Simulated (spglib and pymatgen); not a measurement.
A powder of NaTiS2 is trigonal.

Simulated powder pattern, Mo Kα, λ = 0.71073 Å (kinematic, ideal powder, no thermal factors, no anomalous dispersion; the 18 strongest lines at most, above 1 %, up to 2θ = 45°):

```
2θ (°)  I/Imax (%)
------  ----------
6.20            29
13.30          2.7
15.54          100
19.61          8.9
21.21           35
22.86           33
23.71          4.4
24.97          5.4
26.45          5.7
27.76           17
31.38          9.6
34.11           11
36.13          3.1
36.26           14
39.15          4.4
39.18          8.8
40.15          4.9
42.42          2.6
```

### Question
Assign Miller indices and find the cell.

### Answer
Centring R, a = b = 3.586 Å, c = 19.729 Å, α = β = 90.00°, γ = 120.00°. Lines: 6.20° (0003), 13.30° (1 0 -1 1), 15.54° (1 0 -1 4), 19.61° (1 0 -1 7), 21.21° (0 1 -1 8), 22.86° (1 1 -2 0), 23.71° (1 1 -2 3), 24.97° (0 0 0 12), 26.45° (0 1 -1 11), 27.76° (0 2 -2 4), 31.38° (2 0 -2 8), 34.11° (1 1 -2 12), 36.13° (1 0 -1 16), 36.26° (2 1 -3 4), 39.15° (1 1 -2 15), 39.18° (1 2 -3 8), 40.15° (3 0 -3 0), 42.42° (1 2 -3 11). The structure behind the pattern has space group R-3m, hexagonal axes (No. 166); the lines alone need not fix it.

Coordinates from mp-7942 of the Materials Project (computed, not measured). (spglib and pymatgen; tolerance 0.01 Å.)
